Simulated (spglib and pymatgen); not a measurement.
```yaml
crystal:
  lattice:
    - [5.31094, 3.06627, 5.41298]
    - [-5.31094, 3.06627, 5.41298]
    - [0.00000, -6.13254, 5.41298]
  atoms:
    - { symbol: La, position: [0.25000, 0.25000, 0.25000] }
    - { symbol: La, position: [0.75000, 0.75000, 0.75000] }
    - { symbol: Au, position: [0.33734, 0.75000, 0.16266] }
    - { symbol: Au, position: [0.66265, 0.25000, 0.83735] }
    - { symbol: Au, position: [0.16266, 0.33735, 0.75000] }
    - { symbol: Au, position: [0.83734, 0.66265, 0.25000] }
    - { symbol: Au, position: [0.75000, 0.16266, 0.33734] }
    - { symbol: Au, position: [0.25000, 0.83735, 0.66265] }
    - { symbol: F, position: [0.19994, 0.37639, 0.50854] }
    - { symbol: F, position: [0.80006, 0.62361, 0.49146] }
    - { symbol: F, position: [0.50854, 0.19994, 0.37639] }
    - { symbol: F, position: [0.49146, 0.80006, 0.62361] }
    - { symbol: F, position: [0.37639, 0.50854, 0.19994] }
    - { symbol: F, position: [0.62361, 0.49146, 0.80006] }
    - { symbol: F, position: [0.99146, 0.12361, 0.30006] }
    - { symbol: F, position: [0.00854, 0.87639, 0.69994] }
    - { symbol: F, position: [0.12361, 0.30006, 0.99146] }
    - { symbol: F, position: [0.87639, 0.69994, 0.00854] }
    - { symbol: F, position: [0.30006, 0.99146, 0.12361] }
    - { symbol: F, position: [0.69994, 0.00854, 0.87639] }
    - { symbol: F, position: [0.47837, 0.25000, 0.02163] }
    - { symbol: F, position: [0.52163, 0.75000, 0.97838] }
    - { symbol: F, position: [0.02163, 0.47837, 0.25000] }
    - { symbol: F, position: [0.97837, 0.52163, 0.75000] }
    - { symbol: F, position: [0.25000, 0.02163, 0.47838] }
    - { symbol: F, position: [0.75000, 0.97838, 0.52163] }
    - { symbol: F, position: [0.84300, 0.25000, 0.65700] }
    - { symbol: F, position: [0.15700, 0.75000, 0.34300] }
    - { symbol: F, position: [0.65700, 0.84300, 0.25000] }
    - { symbol: F, position: [0.34300, 0.15700, 0.75000] }
    - { symbol: F, position: [0.25000, 0.65700, 0.84300] }
    - { symbol: F, position: [0.75000, 0.34300, 0.15700] }
```

**Question.** Determine the space group and list the independent atoms.

**Answer.** Trigonal, point group -3m, Pearson symbol hR32; the primitive cell holds 32 atoms. Sites, in one of the equivalent choices of origin:

Space group R-3c, hexagonal axes (No. 167); a = b = 10.6219 Å, c = 16.2389 Å, α = β = 90.00°, γ = 120.00°

```json
[
 {"atom": "La", "site": "6a", "symmetry": "32", "x": "0.0000", "y": "0.0000", "z": "0.2500"},
 {"atom": "Au", "site": "18e", "symmetry": ".2", "x": "0.4127", "y": "0.4127", "z": "0.2500"},
 {"atom": "F", "site": "36f", "symmetry": "1", "x": "0.1617", "y": "0.0148", "z": "0.1384"},
 {"atom": "F", "site": "18e", "symmetry": ".2", "x": "0.2284", "y": "0.2284", "z": "0.2500"},
 {"atom": "F", "site": "18e", "symmetry": ".2", "x": "0.5930", "y": "0.5930", "z": "0.2500"}
]
```

Coordinates from mp-28993 of the Materials Project (computed, not measured). Worked out with spglib and pymatgen to 0.01 Å.
